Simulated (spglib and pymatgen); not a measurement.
## TmAlNi: a form to analyse

A powder of TmAlNi is hexagonal.

Simulated powder pattern, Cu Kα, λ = 1.54184 Å (kinematic, ideal powder, no thermal factors, no anomalous dispersion; the 18 strongest lines at most, above 1 %, up to 2θ = 90°):

| 2θ (°) | I/Imax (%) |
|---|---|
| 14.98 | 15 |
| 23.10 | 30 |
| 26.10 | 39 |
| 30.23 | 36 |
| 35.13 | 100 |
| 38.39 | 97 |
| 40.36 | 32 |
| 46.05 | 17 |
| 47.01 | 18 |
| 47.22 | 22 |
| 54.75 | 11 |
| 56.08 | 27 |
| 57.10 | 13 |
| 61.46 | 38 |
| 63.82 | 17 |
| 74.11 | 18 |
| 76.28 | 22 |
| 85.99 | 12 |

Problem. Assign Miller indices and find the cell.

Solution. Centring P, a = 6.8276 Å, b = 6.8276 Å, c = 3.8496 Å, α = 90.00°, β = 90.00°, γ = 120.00°. Lines: 14.98° (1 0 -1 0), 23.10° (0001), 26.10° (1 1 -2 0), 30.23° (2 0 -2 0), 35.13° (1 1 -2 1), 38.39° (2 0 -2 1), 40.36° (2 1 -3 0), 46.05° (3 0 -3 0), 47.01° (2 1 -3 1), 47.22° (0002), 54.75° (1 1 -2 2), 56.08° (3 1 -4 0), 57.10° (2 0 -2 2), 61.46° (3 1 -4 1), 63.82° (2 1 -3 2), 74.11° (3 2 -5 1), 76.28° (3 1 -4 2), 85.99° (5 0 -5 1). The structure behind the pattern has space group P-62m (No. 189); the lines alone need not fix it.

Structure: Materials Project mp-1087523, relaxed with DFT. (spglib and pymatgen; tolerance 0.01 Å.)
